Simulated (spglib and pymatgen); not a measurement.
Space group Fm-3m (No. 225); a = 7.943 Å, b = 7.943 Å, c = 7.943 Å, α = 90.00°, β = 90.00°, γ = 90.00°

```
atom  site  symmetry       x       y       z
----  ----  --------  ------  ------  ------
Sr      8c      -43m  0.2500  0.2500  0.2500
Fe      4a      m-3m  0.0000  0.0000  0.0000
Ru      4b      m-3m  0.5000  0.5000  0.5000
O      24e      4m.m  0.0000  0.0000  0.2521
```

Question: How many optical modes are there at Γ, of which symmetry, and which show in IR and Raman spectra?

Answer: Point group m-3m, 10 atoms in the primitive cell, 30 modes. Γ = A1g + Eg + T1g + 2T2g + 5T1u + T2u. Acoustic: T1u. IR active: 4T1u. Raman active: A1g + Eg + 2T2g. Silent: T1g + T2u. (Labels as in phonopy's character tables, standard setting.)

Structure: Materials Project mp-1218831, relaxed with DFT. By spglib and pymatgen, symprec 0.01 Å.
